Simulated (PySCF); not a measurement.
Gas-phase reaction: 3 SiF2 + 2 SiCl3 + 4 ClF ⇌ 5 SiCl2F2

Method: PySCF energies plus ideal-gas RRHO corrections (1 bar). † marks an energy on the PBE0/def2-TZVP geometry and frequencies; other levels use their own. 6-31G* has spherical d functions here. Open shells (unrestricted): SiCl3 (multiplicity 2); the rest are closed-shell singlets. B3LYP is the form with VWN-RPA correlation.

```
level              ΔH°(298 K), kJ
-----------------  --------------
B3LYP/6-31G*                -2732
HF/6-31G*                       …
M06-2X/def2-TZVP†           -2892
PBE0/def2-SVP†                  …
PBE0/def2-TZVP              -2824
```

Some entries are withheld; supply them.


- HF/6-31G*, ΔH°(298 K), kJ: -2883
- PBE0/def2-SVP†, ΔH°(298 K), kJ: -2810
